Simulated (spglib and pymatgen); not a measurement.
```
HoS2
1.0
    3.83708     0.00000     0.00000
    0.00000     3.83708     0.00000
    0.00000     0.00000     7.90193
Ho S
2 4
Direct
  0.00000   0.50000   0.72671
  0.50000   0.00000   0.27329
  0.00000   0.00000   0.00000
  0.50000   0.50000   0.00000
  0.00000   0.50000   0.36838
  0.50000   0.00000   0.63162
```

Question: Compute the reciprocal basis b1, b2, b3 (a_i·b_j = 2π δ_ij).

Answer: rows in 1/Å:
```
1.6375  0.0000  0.0000
0.0000  1.6375  0.0000
0.0000  0.0000  0.7951
```

Zone volume 2.132 Å⁻³.

Question: How many irreducible k-points remain of a Γ-centred 10×10×4 mesh, with time reversal?

Answer: 63 of 400.

The structure is the DFT-relaxed one (GGA, GGA+U or r2SCAN) of Materials Project entry mp-1018727. Worked out with spglib and pymatgen to 0.01 Å.
